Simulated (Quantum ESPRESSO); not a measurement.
**Quantum ESPRESSO run on TiBr2 (Pnma, 12 atoms in the cell): self-consistent single point**

Computed with PBE, SSSP 1.1.2 efficiency (PBE) pseudopotentials (plane waves; Quantum ESPRESSO).

Input:

```fortran
&control
    calculation = 'scf'
    prefix = 'tibr2'
    outdir = './tmp/'
    pseudo_dir = './'
    tprnfor = .true.
    tstress = .true.
/
&system
    ibrav = 8
    A = 7.275585000
    B = 4.329032000
    C = 8.635914000
    nat = 12
    ntyp = 2
    ecutwfc = 50
    ecutrho = 400
    occupations = 'smearing'
    smearing = 'fd'
    degauss = 0.0073499
/
&electrons
    conv_thr = 1e-10
/
ATOMIC_SPECIES
Ti    47.8670  ti_pbe_v1.4.uspp.F.UPF
Br    79.9040  br_pbe_v1.4.uspp.F.UPF
ATOMIC_POSITIONS angstrom
Ti    5.367199055    1.082258000    5.146141153
Ti    1.729406554    1.082258000    7.807729847
Ti    1.908385946    3.246774000    3.489772847
Ti    5.546178445    3.246774000    0.828184153
Br    4.547240625    1.082258000    7.959721934
Br    0.909448125    1.082258000    4.994149066
Br    2.728344375    3.246774000    0.676192066
Br    6.366136875    3.246774000    3.641764934
Br    3.784759317    1.082258000    2.910303018
Br    0.146966817    1.082258000    1.407653982
Br    3.490825683    3.246774000    5.725610982
Br    7.128618183    3.246774000    7.228260018
K_POINTS automatic
4 6 3  0 0 0
```

The program printed (abridged):

```
     G-vector sticks info
     --------------------
     sticks:   dense  smooth     PW     G-vecs:    dense   smooth      PW
     Sum        3571    1781    511               247873    87617   13301

     bravais-lattice index     =            8
     lattice parameter (alat)  =      13.7489  a.u.
     unit-cell volume          =    1835.5390 (a.u.)^3
     number of atoms/cell      =           12
     number of atomic types    =            2
     number of electrons       =       104.00
     number of Kohn-Sham states=           62
     kinetic-energy cutoff     =      50.0000  Ry
     charge density cutoff     =     400.0000  Ry
     scf convergence threshold =      1.0E-10
     mixing beta               =       0.7000
     number of iterations used =            8  plain     mixing
     Exchange-correlation=  SLA  PW   PBX  PBC
                           (   1   4   3   4   0   0   0)

     crystal axes: (cart. coord. in units of alat)
               a(1) = (   1.000000   0.000000   0.000000 )
               a(2) = (   0.000000   0.595008   0.000000 )
               a(3) = (   0.000000   0.000000   1.186972 )

     reciprocal axes: (cart. coord. in units 2 pi/alat)
               b(1) = (  1.000000  0.000000  0.000000 )
               b(2) = (  0.000000  1.680649  0.000000 )
               b(3) = (  0.000000  0.000000  0.842480 )

     ./ti_pbe_v1.4.uspp.F.UPF
     Pseudo is Ultrasoft + core correction, Zval = 12.0
     Using radial grid of  851 points,  6 beta functions with:
     Q(r) pseudized with  6 coefficients,  rinner =    1.000   1.000   1.000
                                                       1.000   1.000

     ./br_pbe_v1.4.uspp.F.UPF
     Pseudo is Ultrasoft + core correction, Zval =  7.0
     Using radial grid of  879 points,  6 beta functions with:
     Q(r) pseudized with  8 coefficients,  rinner =    1.100   1.100   1.100
   [... lines left out ...]
         6        Br     tau(   6) = (   0.1250000   0.1487520   0.6864258  )
         7        Br     tau(   7) = (   0.3750000   0.4462561   0.0929399  )
         8        Br     tau(   8) = (   0.8750000   0.4462561   0.5005460  )
         9        Br     tau(   9) = (   0.5202000   0.1487520   0.4000095  )
        10        Br     tau(  10) = (   0.0202000   0.1487520   0.1934764  )
        11        Br     tau(  11) = (   0.4798000   0.4462561   0.7869623  )
        12        Br     tau(  12) = (   0.9798000   0.4462561   0.9934954  )

     number of k points=    24  Fermi-Dirac smearing, width (Ry)=  0.0073
                       cart. coord. in units 2pi/alat
        k(    1) = (   0.0000000   0.0000000   0.0000000), wk =   0.0277778
        k(    2) = (   0.0000000   0.0000000   0.2808267), wk =   0.0555556
        k(    3) = (   0.0000000   0.2801082   0.0000000), wk =   0.0555556
   [... 21 lines left out ...]

     Dense  grid:   247873 G-vectors     FFT dimensions: (  90,  54, 108)

     Smooth grid:    87617 G-vectors     FFT dimensions: (  64,  40,  80)

     Initial potential from superposition of free atoms

     starting charge      99.9997, renormalised to     104.0000

     negative rho (up, down):  6.508E-03 0.000E+00
     Self-consistent Calculation

     iteration #  1     ecut=    50.00 Ry     beta= 0.70
     Davidson diagonalization with overlap
     ethr =  1.00E-02,  avg # of iterations =  2.0

     Threshold (ethr) on eigenvalues was too large:
     Diagonalizing with lowered threshold

     Davidson diagonalization with overlap
     ethr =  8.13E-04,  avg # of iterations =  2.4

     negative rho (up, down):  9.331E-04 0.000E+00

     total energy              =    -851.76825410 Ry
     estimated scf accuracy    <       0.77646334 Ry

     iteration #  2     ecut=    50.00 Ry     beta= 0.70
     Davidson diagonalization with overlap
     ethr =  7.47E-04,  avg # of iterations =  7.5

     negative rho (up, down):  1.863E-03 0.000E+00

     total energy              =    -851.75973571 Ry
     estimated scf accuracy    <       2.78330233 Ry

     iteration #  3     ecut=    50.00 Ry     beta= 0.70
     Davidson diagonalization with overlap
     ethr =  7.47E-04,  avg # of iterations =  5.5

     negative rho (up, down):  1.236E-03 0.000E+00

     total energy              =    -852.19417668 Ry
     estimated scf accuracy    <       0.02784622 Ry

   [... 9 blocks of this kind left out ...]

     iteration # 13     ecut=    50.00 Ry     beta= 0.70
     Davidson diagonalization with overlap
     c_bands:  1 eigenvalues not converged
     ethr =  2.23E-12,  avg # of iterations =  8.5

     negative rho (up, down):  9.566E-04 0.000E+00

     total energy              =    -852.21616858 Ry
     estimated scf accuracy    <          1.4E-10 Ry

     iteration # 14     ecut=    50.00 Ry     beta= 0.70
     Davidson diagonalization with overlap
     ethr =  1.38E-13,  avg # of iterations =  7.5

     negative rho (up, down):  9.566E-04 0.000E+00
     End of self-consistent calculation

          k = 0.0000 0.0000 0.0000 ( 10921 PWs)   bands (ev):

   -48.5966 -48.5964 -48.5963 -48.5963 -24.9131 -24.9102 -24.9067 -24.9048
   -24.8826 -24.8820 -24.8799 -24.8785 -24.8379 -24.8372 -24.8363 -24.8362
    -8.4199  -7.9459  -7.4818  -7.3569  -7.2001  -7.0105  -6.9269  -6.7494
     2.5171   2.5605   2.6095   2.9549   3.1099   3.4066   3.4368   3.5660
     3.7745   3.9161   4.0628   4.3530   4.5291   4.8252   4.9071   5.0354
     5.0973   5.1623   5.3135   5.7383   5.8080   6.0011   6.1926   6.3301
     8.8166   9.0628   9.0800   9.1780   9.3533   9.4364   9.5569   9.6513
     9.6517   9.7006   9.8497   9.9061  10.0711  10.1862

          k = 0.0000 0.0000 0.2808 ( 10959 PWs)   bands (ev):

   -48.5965 -48.5965 -48.5963 -48.5963 -24.9125 -24.9112 -24.9060 -24.9052
   -24.8819 -24.8811 -24.8806 -24.8794 -24.8378 -24.8374 -24.8363 -24.8362
    -8.3267  -8.0979  -7.4879  -7.3420  -7.1678  -6.9966  -6.8837  -6.7837
     2.2865   2.3449   2.7950   2.8712   3.1877   3.3614   3.6630   3.8330
     3.8658   3.9734   4.0402   4.3682   4.6441   4.6648   4.9006   5.0680
     5.1087   5.1150   5.6527   5.6550   5.6844   5.8612   5.8740   6.1626
     9.0096   9.1030   9.1317   9.1864   9.2780   9.2966   9.4814   9.5660
     9.6294   9.6426   9.8449   9.9861  10.0561  10.0960

   [... 22 blocks of this kind left out ...]

     the Fermi energy is     9.3946 ev

!    total energy              =    -852.21616858 Ry
     estimated scf accuracy    <          8.2E-12 Ry
     smearing contrib. (-TS)   =      -0.06201331 Ry
     internal energy E=F+TS    =    -852.15415527 Ry

     The total energy is F=E-TS. E is the sum of the following terms:
     one-electron contribution =    -229.10852593 Ry
     hartree contribution      =     154.69926109 Ry
     xc contribution           =    -281.52965659 Ry
     ewald contribution        =    -496.21523384 Ry

     convergence has been achieved in  14 iterations

     negative rho (up, down):  9.566E-04 0.000E+00

     Forces acting on atoms (cartesian axes, Ry/au):

     atom    1 type  1   force =    -0.01196386    0.00000000   -0.01316839
     atom    2 type  1   force =    -0.01196386    0.00000000    0.01316839
     atom    3 type  1   force =     0.01196386    0.00000000    0.01316839
     atom    4 type  1   force =     0.01196386    0.00000000   -0.01316839
     atom    5 type  2   force =     0.03426510    0.00000000   -0.00819845
     atom    6 type  2   force =     0.03426510    0.00000000    0.00819845
     atom    7 type  2   force =    -0.03426510    0.00000000    0.00819845
     atom    8 type  2   force =    -0.03426510    0.00000000   -0.00819845
     atom    9 type  2   force =    -0.00936947    0.00000000    0.02741379
     atom   10 type  2   force =    -0.00936947    0.00000000   -0.02741379
     atom   11 type  2   force =     0.00936947    0.00000000   -0.02741379
     atom   12 type  2   force =     0.00936947    0.00000000    0.02741379

     Total force =     0.097921     Total SCF correction =     0.000003

     negative rho (up, down):  9.566E-04 0.000E+00
          total   stress  (Ry/bohr**3)                   (kbar)     P=       -5.07
  -0.00010251   0.00000000   0.00000000          -15.08        0.00        0.00
   0.00000000  -0.00002493   0.00000000            0.00       -3.67        0.00
   0.00000000   0.00000000   0.00002407            0.00        0.00        3.54

   JOB DONE.
```

The run converged in 14 iterations.

The starting cell was generated: these elements placed on a structure prototype, without a prior relaxation; it need not be a known phase or ordering of this composition. Spin polarisation is off, so a magnetic state, if there is one, cannot be reached.

Cost on one core of a shared machine: roughly 20 min.
